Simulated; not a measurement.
# armchair graphene nanoribbon (N = 6, H edges): bands by functional and under strain, part 2 of 4

What gap, if any, does the armchair graphene nanoribbon (N = 6, H edges) have, and how does it change with the functional and under strain?

DFT PBE, plane waves, PAW; relaxation of a wire's period (the session's first sound run).

So far. Step 2 (The relaxed wire): The cell's length comes to 4.312 Å with spin left out.

### Step 3. The perfect wire

This step: DFT PBE, plane waves, PAW; channels and complex bands of a perfect wire.

At the relaxed period the Bloch states of the perfect wire are found at each energy: those that move forward count the open channels, and those that decay describe how a disturbance dies away inside the wire itself. An energy step of 0.035 eV is under the 0.039 eV that the program asks for its thermal average at 300 K.

input.yaml

```yaml
crystal:
  lattice:
    - [15.002, 0.0, 0.0]
    - [0.0, 7.0, 0.0]
    - [0.0, 0.0, 4.3118166752]
  atoms:
    - { symbol: C, position: [0.296865116, 0.5, 0.007077214] }
    - { symbol: C, position: [0.45861697, 0.5, 0.000435024] }
    - { symbol: C, position: [0.623195481, 0.5, 0.998311198] }
    - { symbol: C, position: [0.296865116, 0.5, 0.32625612] }
    - { symbol: C, position: [0.45861697, 0.5, 0.33289831] }
    - { symbol: C, position: [0.623195481, 0.5, 0.335022136] }
    - { symbol: H, position: [0.767085668, 0.5, 0.38817796] }
    - { symbol: H, position: [0.232914332, 0.5, 0.445155373] }
    - { symbol: C, position: [0.376804519, 0.5, 0.498311198] }
    - { symbol: C, position: [0.54138303, 0.5, 0.500435024] }
    - { symbol: C, position: [0.703134884, 0.5, 0.507077214] }
    - { symbol: C, position: [0.376804519, 0.5, 0.835022136] }
    - { symbol: C, position: [0.54138303, 0.5, 0.83289831] }
    - { symbol: C, position: [0.703134884, 0.5, 0.82625612] }
    - { symbol: H, position: [0.232914332, 0.5, 0.88817796] }
    - { symbol: H, position: [0.767085668, 0.5, 0.945155373] }
kpoints:
  mp_grid: { grid: [1, 1, 19] }
  band_path: { path: ["Γ", Z], npoints: 50 }
scf:
  occupations: { method: fermi_dirac, width: 0.05 }
hamiltonian:
  xc: pbe
output:
  transmission:
    e_range: [-2, 2]
    de: 0.035
    kmesh: [1, 1]
    reduced_basis: true
    leads: [[0, 0]]
  dos: { e_range: [-5, 4] }
  write_potential: true
  write_density: true
  volumetric_format: npy
  elf: true
```

Started as:

```console
$ dft run input.yaml --threads 8 --pin off --max-ram 16384MiB --backend cpu --events-out ev --progress --plain --runs-dir out
```

Numbers of over 12 decimals in the logs are rounded to 6 here.

Output:

```text
[...]
Crystal: 16 atoms, lattice volume = 452.801 Å³
Basis set: ecut = 420 eV, 8831 PW (Γ)
Bands: 42, of which v1, the nominal top of the filled ones, is band 26 counted from 1 (25 counted from 0)
Symmetry: 8 space group operations
[...]
k-points: 10 of 19
[...]
SCF iter   1: F=—  HF=-3074.581007 eV  |F-HF|=—  |Δ(HF+E_count)|=         —  Δρ=2.49e-3  dr2=1.05e-1  ethr=1.77e-3  ⟨swp⟩=9.8  Hψ=2520  notcnv=0  defer=53
[...]
SCF iter   7: F=-3074.557999 eV  HF=-3074.557999 eV  |F-HF|=7.09e-8  |Δ(HF+E_count)|=   4.43e-7  Δρ=4.36e-6  dr2=4.86e-8  ethr=1.92e-10  ⟨swp⟩=19.0  Hψ=2783  notcnv=0
SCF 1 converged in 7 iterations: F = -3074.557999 eV  dr2 = 4.86e-8
[...]
NSCF: frozen V_eff on 51 k-points
transmission: 6 of 36 steps passed
transmission: 12 of 36 steps passed
[...]
transmission: 36 of 36 steps passed
WARN: The output density's exchange-correlation potential varies sharply where the density is thin. Do not read a vacuum level from v_tot or v_xc, or from such a field of the output density. On a cell that repeats whose density bears no net charge and no dipole along the vacuum's axis use v_es (v_loc + v_h of the components); under efield.dipole_correction with no amplitude use v_es + v_field, which holds any externa [...]
Second SCF, for the conductance: iteration 1, dr2 7.320e-8 eV
Second SCF, for the conductance: iteration 2, dr2 1.978e-8 eV
Second SCF, for the conductance: iteration 3, dr2 4.243e-9 eV
transmission: 6 of 36 steps passed
transmission: 12 of 36 steps passed
[...]
transmission: 36 of 36 steps passed
SCF converged after 7 iterations
Free energy (F): -3074.557999 eV
[...]
Internal energy: -3074.557997 eV  (E = F + TS)
E sigma→0 (E₀):  -3074.557998 eV
Entropy (-TS):   -0.000002 eV (-0.000 meV/atom)
Fermi energy:    -1.155969 eV
[...]
--- Band table (eV; the first three rows and the last of 10) ---
  k-point 0: bands = [... 22 lower, -4.5049, -3.0502, -2.7491, -1.7122, -0.5997, 0.4168, 0.5620, 1.5529, ... 12 higher]
  k-point 1: bands = [... 22 lower, -4.5405, -3.1584, -2.7593, -1.9019, -0.4105, 0.5427, 0.5533, 1.5743, ... 12 higher]
  k-point 2: bands = [... 22 lower, -4.6433, -3.4419, -2.7925, -2.2909, -0.0220, 0.5303, 0.8820, 1.6384, ... 12 higher]
  k-point 9: bands = [... 22 lower, -5.5316, -5.2159, -3.9677, -3.7713, 1.0264, 1.2547, 3.0836, 3.2709, ... 12 higher]
--- Transmission ---
  basis      : 925 plane waves across, 6 finite elements along
  points     : 1, standing for a mesh of 1 x 1
  filling    : by a second SCF (3 iterations) under fermi_dirac of width 0.025852 eV on a mesh of 1 x 1 x 47, whose Fermi level is -1.155939 eV
  energies   : 115 from -2.000000 to 1.990000 eV about the Fermi level, 0.035000 eV apart; the leads are filled to 0.000000 eV, and channels, transmission and decay are at -0.005000 eV
  crystal 0  : C12H4, at the sites [0, 0], period 4.3118 Å: whole cells are its period
    offset         : up to 0.0000 Å between an atom of the period and one for which it stands
    filled         : 1.0 meV over the level at which it is neutral
    channels       : 0.000000e0 a spin
    conductance    : 6.6448e4 S/m² at 300 K; may be off by some 0.4 % by where its bands' edges are placed, 0.1 % from the distance to neutral
    slowest decay  : 0.0856 /Å at (0.0000, 0.0000)
```

Elapsed: 3.5 min, on 8 threads of Arm Neoverse V2, shared host; peak memory 2.3 GiB; 19 min of CPU time.

The column dr2 measures how far the density is from self-consistency, as an energy; F and HF (Harris–Foulkes) agree once it is small.

This step gave:

- channels at the energy nearest the Fermi level, one spin: 0
- conductance of the lead as this run defines it: 9.01e-10 G₀
- slowest decay in the lead at the energy nearest the Fermi level: 0.0856 Å⁻¹
- band gap: 1.112 eV

Table of open channels of the lead, one spin by energy, zero at the Fermi level:

```
energy (eV)  open channels of the lead, one spin
     -2.000                                    3
     -1.790                                    2
     -1.615                                    2
     -1.405                                    1
     -1.195                                    1
     -0.985                                    1
     -0.810                                    1
     -0.600                                    1
     -0.390                                    0
     -0.215                                    0
     -0.005                                    0
      0.205                                    0
      0.415                                    0
      0.590                                    1
      0.800                                    1
      1.010                                    1
      1.185                                    1
      1.395                                    1
      1.605                                    2
      1.815                                    3
```

The slowest values at each energy, most degenerate partners merged, listed up to 1.5 1/Å. The Im kz of the slowest decaying states by energy, zero at the Fermi level:

```
energy (eV)  decay 1 (Å⁻¹)  decay 2 (Å⁻¹)  decay 3 (Å⁻¹)  decay 4 (Å⁻¹)
     -2.000          0.411          0.420          0.495          0.540
     -1.790         0.0726          0.432          0.435          0.504
     -1.615          0.112          0.445          0.448          0.510
     -1.405          0.148          0.371          0.457          0.464
     -1.195          0.169          0.467          0.478          0.484
     -0.985          0.184          0.476          0.490          0.502
     -0.810          0.192          0.483          0.499          0.509
     -0.600          0.200          0.490          0.508          0.511
     -0.390         0.0613          0.203          0.496          0.509
     -0.215         0.0791          0.204          0.500          0.503
     -0.005         0.0856          0.202          0.492          0.505
      0.205         0.0796          0.198          0.478          0.508
      0.415         0.0570          0.190          0.459          0.511
      0.590          0.181          0.439          0.512          0.535
      0.800          0.166          0.410          0.513          0.536
      1.010          0.147          0.373          0.514          0.535
      1.185          0.125          0.334          0.513          0.534
      1.395         0.0872          0.268          0.512          0.530
      1.605          0.131          0.512          0.525          0.535
      1.815          0.212          0.512          0.515          0.516
```

Electronic bands along the path, in eV, zero at the Fermi level:

```
  point  band 23  band 24  band 25  band 26  band 27  band 28  band 29  band 30
      Γ    -3.35    -1.89    -1.59    -0.56     0.56     1.57     1.72     2.71
halfway    -3.58    -3.43    -2.35    -1.87     1.67     2.36     3.19     3.52
      Z    -4.22    -4.22    -2.71    -2.71     2.29     2.29     4.45     4.45
```

ELF in the ca plane at fractional y = 0.500, with atoms of C and H within 0.2 Å of it. It is the smooth field of the valence electrons, not physical close to the nuclei.

Ten even steps from '_' (0.00 × 1e-1) to '@' (9.97 × 1e-1), each cell a mean:
```
____________________________
____________________________
____________________________
==..____--****::______..++**
@@==__::%%@@@@##::__..**@@@@
@@**__==@@@@@@%%==::--##@@@@
##--__::**##**--++%%**--++##
**--::--++##**==++##**--++##
--++%%##--==##++--..::++##++
==++##**==**##**--::--++##**
++::..::==**++::++%%##--==**
**--::--++%%##==++##**==**%%
::++%%##--==**++::....==**++
==++##**==**%%**--::--++%%##
++::....==**==::++%%##----**
**==----++%%##++++##**++**%%
::++%%**::--**++::....==**++
**++****++%%@@%%==__::##@@%%
%%==..::##@@@@@@**__==@@@@@@
**..____==%%@@%%--__..##@@@@
..________--==::______..----
____________________________
____________________________
____________________________
```
Columns run along c (4.3 Å), rows up along a (15.0 Å). Atoms in or near the plane, at fractional coordinates: C at (0.01, 0.30), C at (0.00, 0.46), C at (0.00, 0.62), C at (0.33, 0.30), C at (0.33, 0.46), C at (0.34, 0.62), H at (0.39, 0.77), H at (0.45, 0.23), C at (0.50, 0.38), C at (0.50, 0.54), C at (0.51, 0.70), C at (0.84, 0.38), C at (0.83, 0.54), C at (0.83, 0.70) and more.

Valence density in the ca plane at fractional y = 0.500, with atoms of C and H within 0.2 Å of it. It is the smooth field of the valence electrons, not physical close to the nuclei.

Ten even steps from '_' (0.0 e/Å³) to '@' (1.9 e/Å³), each cell a mean:
```
____________________________
____________________________
____________________________
____________________________
__________....__________....
==..____::####--::....--**%%
--..____::**@@@@%%##%%%%@@##
==::..::--##@@%%######%%@@%%
@@%%####%%@@%%==::....--##@@
%%**++**##@@%%++::..::==##@@
==::....--##@@@@%%##%%%%@@%%
++::..::==##@@%%**++**##@@%%
@@%%%%%%@@@@%%==......--**@@
%%**++**##@@@@++--::::==##@@
==::....--##@@@@%%##%%%%@@%%
++--::--++%%@@%%**++++##@@@@
@@@@@@@@@@@@##--......::**@@
##**++++##@@%%--..____::**@@
::..__....==**--..____::++++
____________________________
____________________________
____________________________
____________________________
____________________________
```
Columns run along c (4.3 Å), rows up along a (15.0 Å). Atoms in or near the plane, at fractional coordinates: C at (0.01, 0.30), C at (0.00, 0.46), C at (0.00, 0.62), C at (0.33, 0.30), C at (0.33, 0.46), C at (0.34, 0.62), H at (0.39, 0.77), H at (0.45, 0.23), C at (0.50, 0.38), C at (0.50, 0.54), C at (0.51, 0.70), C at (0.84, 0.38), C at (0.83, 0.54), C at (0.83, 0.70) and more.

Electrostatic potential energy in the ca plane at fractional y = 0.500, with atoms of C and H within 0.2 Å of it. With pseudopotentials it is smooth inside the atoms' cores, unlike the true potential.

Values in eV, 24 rows by 14 columns, each cell a mean:
```
  2   2   2   2   2   2   2   2   2   2   2   2   2   2
  2   2   2   2   2   2   2   2   2   2   2   2   2   2
  2   2   2   2   2   2   2   2   2   2   2   2   2   2
  2   2   2   2   2   2   2   2   2   2   2   2   2   2
 -3   0   1   0  -2  -6  -4   0   1   2   1   1  -2  -6
-20  -3   0  -1 -12 -40 -31  -7  -3  -2  -3  -6 -22 -42
 -6  -1   1   0  -4 -20 -47 -59 -43 -19 -34 -57 -53 -29
-12  -6  -3  -4 -10 -23 -45 -55 -40 -18 -31 -53 -50 -29
-62 -43 -17 -33 -58 -58 -35 -11  -5  -3  -4  -8 -26 -54
-50 -33 -14 -25 -47 -47 -31 -14  -7  -4  -5 -11 -24 -43
-10  -4  -2  -3  -7 -26 -54 -64 -45 -19 -35 -61 -60 -36
-13  -7  -3  -5 -11 -22 -41 -48 -32 -13 -25 -45 -45 -28
-65 -46 -19 -36 -63 -61 -36  -9  -4  -2  -3  -7 -25 -55
-47 -32 -13 -24 -44 -45 -29 -15  -8  -4  -6 -13 -24 -41
-10  -4  -2  -3  -7 -27 -57 -65 -46 -19 -35 -62 -62 -37
-18 -11  -5  -8 -16 -26 -40 -44 -29 -12 -22 -41 -43 -30
-69 -52 -24 -41 -67 -63 -34  -8  -3  -1  -2  -6 -24 -56
-39 -27 -12 -21 -37 -38 -27  -8  -1   1   0  -5 -21 -35
 -4  -1   0   0  -2 -18 -37 -18  -3   0  -1 -11 -35 -26
  1   2   2   2   1   0  -1   0   1   1   1   0  -1   0
  2   2   2   2   2   2   2   2   2   2   2   2   2   2
  2   2   2   2   2   2   2   2   2   2   2   2   2   2
  2   2   2   2   2   2   2   2   2   2   2   2   2   2
  2   2   2   2   2   2   2   2   2   2   2   2   2   2
```
Columns run along c (4.3 Å; values clipped at the 3rd and 97th percentile), rows up along a (15.0 Å). Atoms in or near the plane, at fractional coordinates: C at (0.01, 0.30), C at (0.00, 0.46), C at (0.00, 0.62), C at (0.33, 0.30), C at (0.33, 0.46), C at (0.34, 0.62), H at (0.39, 0.77), H at (0.45, 0.23), C at (0.50, 0.38), C at (0.50, 0.54), C at (0.51, 0.70), C at (0.84, 0.38), C at (0.83, 0.54), C at (0.83, 0.70) and more.

By hand: a barrier of this wire, of length L, would pass T ∝ exp(−2κL) at this energy; with κ = 0.0856 Å⁻¹ one decade takes ln 10 / (2κ) = 13.4 Å.

At the computed energy nearest the Fermi level there are 0 channels a spin, and the thermal average gives 9.0e-10 G₀; the gap is 1.11 eV.

### Step 4. Another level of theory, level LDA, cutoff 420 eV

This step: DFT LDA, plane waves, PAW; bands of a perfect wire at the PBE geometry.

The atoms stay at the PBE geometry and the functional changes. At fixed atoms LDA and the gradient-corrected functionals usually give like bands; this run checks that. Against the first PBE run of this kind, the mesh along the wire has 14 points against 19.

input.yaml, as its differences from that of step 3:

```diff
@@ -23,3 +23,3 @@
 kpoints:
-  mp_grid: { grid: [1, 1, 19] }
+  mp_grid: { grid: [1, 1, 14] }
   band_path: { path: ["Γ", Z], npoints: 50 }
@@ -28,14 +28,2 @@
 hamiltonian:
-  xc: pbe
-output:
-  transmission:
-    e_range: [-2, 2]
-    de: 0.035
-    kmesh: [1, 1]
-    reduced_basis: true
-    leads: [[0, 0]]
-  dos: { e_range: [-5, 4] }
-  write_potential: true
-  write_density: true
-  volumetric_format: npy
-  elf: true
+  xc: lda
```

Output:

```text
[...]
Crystal: 16 atoms, lattice volume = 452.801 Å³
Basis set: ecut = 420 eV, 8831 PW (Γ)
Bands: 42, of which v1, the nominal top of the filled ones, is band 26 counted from 1 (25 counted from 0)
Symmetry: 8 space group operations
[...]
k-points: 8 of 14
[...]
SCF iter   1: F=—  HF=-2977.090537 eV  |F-HF|=—  |Δ(HF+E_count)|=         —  Δρ=4.48e-3  dr2=1.47e-1  ethr=1.77e-3  ⟨swp⟩=8.8  Hψ=1925  notcnv=0  defer=51
[...]
SCF iter   7: F=-2977.059208 eV  HF=-2977.059208 eV  |F-HF|=1.55e-8  |Δ(HF+E_count)|=   1.43e-6  Δρ=3.76e-6  dr2=9.19e-8  ethr=1.92e-10  ⟨swp⟩=20.6  Hψ=2527  notcnv=0
SCF 1 converged in 7 iterations: F = -2977.059208 eV  dr2 = 9.19e-8
[...]
SCF converged after 7 iterations
Free energy (F): -2977.059208 eV
[...]
Internal energy: -2977.059205 eV  (E = F + TS)
E sigma→0 (E₀):  -2977.059207 eV
Entropy (-TS):   -0.000003 eV (-0.000 meV/atom)
Fermi energy:    -1.403132 eV
[...]
--- Band table (eV; the first three rows and the last of 8) ---
  k-point 0: bands = [... 22 lower, -4.6722, -3.2880, -2.9976, -1.9527, -0.8535, 0.1376, 0.3090, 1.5340, ... 12 higher]
  k-point 1: bands = [... 22 lower, -4.7383, -3.4840, -3.0158, -2.2722, -0.5361, 0.2899, 0.3669, 1.5733, ... 12 higher]
  k-point 2: bands = [... 22 lower, -4.9247, -3.9553, -3.0774, -2.8473, 0.0358, 0.2491, 0.9393, 1.6913, ... 12 higher]
  k-point 7: bands = [... 22 lower, -5.6302, -5.6302, -4.1132, -4.1132, 0.8436, 0.8436, 3.0181, 3.0181, ... 12 higher]
```

Elapsed: 5.6 s, on 8 threads; peak memory 1.2 GiB.

This step gave:

| Item | Value |
| --- | --- |
| band gap | 1.099 eV |

The electronic bands at the labelled points (eV, zero at the Fermi level):

```
  point  band 23  band 24  band 25  band 26  band 27  band 28  band 29  band 30
      Γ    -3.27    -1.88    -1.59    -0.55     0.55     1.54     1.71     2.94
halfway    -3.58    -3.44    -2.35    -1.87     1.63     2.35     3.42     3.49
      Z    -4.23    -4.23    -2.71    -2.71     2.25     2.25     4.42     4.42
```

The gap is 1.10 eV, against 1.11 eV under PBE at the relaxed period.

### Step 5. Levels at the same atoms, level PBEsol, cutoff 420 eV

This step: DFT PBEsol, plane waves, PAW; bands of a perfect wire at the PBE geometry.

The atoms stay at the PBE geometry and the functional changes. At fixed atoms LDA and the gradient-corrected functionals usually give like bands; this run checks that. Against the first PBE run of this kind, the mesh along the wire has 14 points against 19.

input.yaml, as its differences from that of step 4:

```diff
@@ -28,2 +28,2 @@
 hamiltonian:
-  xc: lda
+  xc: pbesol
```

Output:

```text
[...]
Crystal: 16 atoms, lattice volume = 452.801 Å³
Basis set: ecut = 420 eV, 8831 PW (Γ)
Bands: 42, of which v1, the nominal top of the filled ones, is band 26 counted from 1 (25 counted from 0)
Symmetry: 8 space group operations
[...]
k-points: 8 of 14
[...]
--- Band table (eV; the first three rows and the last of 8) ---
  k-point 0: bands = [... 22 lower, -4.4834, -3.0941, -2.7960, -1.7544, -0.6451, 0.3577, 0.5204, 1.6152, ... 12 higher]
  k-point 1: bands = [... 22 lower, -4.5493, -3.2896, -2.8149, -2.0740, -0.3265, 0.5029, 0.5870, 1.6545, ... 12 higher]
  k-point 2: bands = [... 22 lower, -4.7356, -3.7603, -2.8780, -2.6500, 0.2487, 0.4664, 1.1607, 1.7730, ... 12 higher]
  k-point 7: bands = [... 22 lower, -5.4364, -5.4364, -3.9188, -3.9188, 1.0797, 1.0797, 3.2593, 3.2593, ... 12 higher]
[key lines of the parts left out:]
SCF converged after 7 iterations
Free energy (F): -3022.337564 eV
Fermi energy:    -1.199704 eV
```

Run time: 5.6 s. Hardware: 8 threads; peak memory 1.2 GiB; 42 s of CPU time.

The electronic bands at the labelled points (eV, zero at the Fermi level):

```
  point  band 23  band 24  band 25  band 26  band 27  band 28  band 29  band 30
      Γ    -3.28    -1.89    -1.60    -0.55     0.55     1.56     1.72     2.81
halfway    -3.59    -3.45    -2.35    -1.87     1.66     2.36     3.30     3.52
      Z    -4.24    -4.24    -2.72    -2.72     2.28     2.28     4.46     4.46
```

The gap is 1.11 eV, against 1.11 eV under PBE at the relaxed period.

### Step 6. Another level of theory, level r2SCAN, cutoff 500 eV

This step: DFT r2SCAN, plane waves, PAW; bands of a perfect wire at the PBE geometry.

The atoms stay at the PBE geometry and the functional changes. r2SCAN also reads the kinetic-energy density; it often gives larger moments and wider gaps than PBE, at a higher cost. Against the first PBE run of this kind, the cutoff is 500 eV against 420 and the mesh along the wire has 14 points against 19.

input.yaml, as its differences from that of step 5:

```diff
@@ -28,2 +28,2 @@
 hamiltonian:
-  xc: pbesol
+  xc: r2scan
```

Output:

```text
[...]
Crystal: 16 atoms, lattice volume = 452.801 Å³
Basis set: ecut = 500 eV, 11485 PW (Γ), exchange–correlation on 480×216×128 points (64 copies of the dense FFT grid, shifted against one another)
Bands: 42, of which v1, the nominal top of the filled ones, is band 26 counted from 1 (25 counted from 0)
Symmetry: 8 space group operations
[...]
k-points: 8 of 14
[...]
--- Band table (eV; the first three rows and the last of 8) ---
  k-point 0: bands = [... 22 lower, -4.7682, -3.1885, -2.8660, -1.7660, -0.5670, 0.5193, 0.6625, 2.0463, ... 12 higher]
  k-point 1: bands = [... 22 lower, -4.8356, -3.3924, -2.8870, -2.1020, -0.2299, 0.6467, 0.7607, 2.0864, ... 12 higher]
  k-point 2: bands = [... 22 lower, -5.0274, -3.8854, -2.9567, -2.7105, 0.3834, 0.6148, 1.3673, 2.2069, ... 12 higher]
  k-point 7: bands = [... 22 lower, -5.6530, -5.6530, -4.0617, -4.0617, 1.2903, 1.2903, 3.6139, 3.6139, ... 12 higher]
[key lines of the parts left out:]
SCF converged after 8 iterations
Free energy (F): -3083.234301 eV
Fermi energy:    -1.166536 eV
```

Wall time 11 s (8 threads); peak memory 2.1 GiB; 80 s of CPU time.

The gap is 1.20 eV, against 1.11 eV under PBE at the relaxed period.

(Continued in part 3 of 4.)

[Logs are printed without paths, hosts, clocks, repeated set-up lines and the standing remarks that a program may print on its own settings, such as how far it seeks lower states.]

[Hosts, paths, dates, database ids (printed as entryN), source tags and the programs' standing remarks are cut or masked in the printed files.]
